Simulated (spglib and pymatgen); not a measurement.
This cell was written in a non-standard basis with a shifted origin.

```
Ba4GaSn3
1.0
    6.45478     7.72143    -9.12685
    4.99529    12.25960    -3.87545
    9.02473    10.19336    -5.21802
Ba Ga Sn
4 1 3
Cartesian
  9.77226  13.35146  -6.53795
 13.55093  19.43692 -12.87074
 11.05111  13.29831 -10.92601
 12.27282  19.49301  -8.48502
 15.33529  22.68816 -12.51911
 10.48022  16.20848  -8.81018
  7.99422  10.12566  -6.90982
 12.84443  16.58577 -10.60318
```

Q: Determine the space group and list the independent atoms.

A: Orthorhombic, point group mm2, Pearson symbol oP8; the primitive cell holds 8 atoms. Sites, in one of the equivalent choices of origin:

Space group Pmm2 (No. 25); a = 4.723 Å, b = 5.291 Å, c = 12.739 Å, α = β = γ = 90.00°

| atom | site | symmetry | x | y | z |
|---|---|---|---|---|---|
| Ba | 1a | mm2 | 0.0000 | 0.0000 | 0.3623 |
| Ba | 1b | mm2 | 0.0000 | 0.5000 | 0.8632 |
| Ba | 1d | mm2 | 0.5000 | 0.5000 | 0.1359 |
| Ba | 1c | mm2 | 0.5000 | 0.0000 | 0.6371 |
| Ga | 1a | mm2 | 0.0000 | 0.0000 | 0.0691 |
| Sn | 1b | mm2 | 0.0000 | 0.5000 | 0.5719 |
| Sn | 1d | mm2 | 0.5000 | 0.5000 | 0.4278 |
| Sn | 1c | mm2 | 0.5000 | 0.0000 | 0.9326 |

The structure is the DFT-relaxed one (GGA, GGA+U or r2SCAN) of Materials Project entry mp-1228036. Analysis: spglib and pymatgen, 0.01 Å.
